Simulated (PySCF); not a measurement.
B(H)(OH)(SeH) (BH₃OSe), SMILES OB[SeH]. Geometry optimised at PBE0-D3(BJ)/def2-TZVP. The values are those of a single conformer.

TDDFT-ωB97X/def2-SVPD (PySCF 2.14.0) puts the lowest singlet excitations at 5.79, 6.46, 6.90, 7.00, 7.55, 7.66 eV.

Problem. What are the lowest excitation roots from PySCF with ADC(2)/aug-cc-pVDZ? (Estimate from the structure and the level; the computed values follow.)

Solution. 5.73, 6.29, 6.71, 6.98, 7.12, 7.43 eV. S1 differs by -0.06 eV (second minus first; roots are paired by order, and the bases may differ).
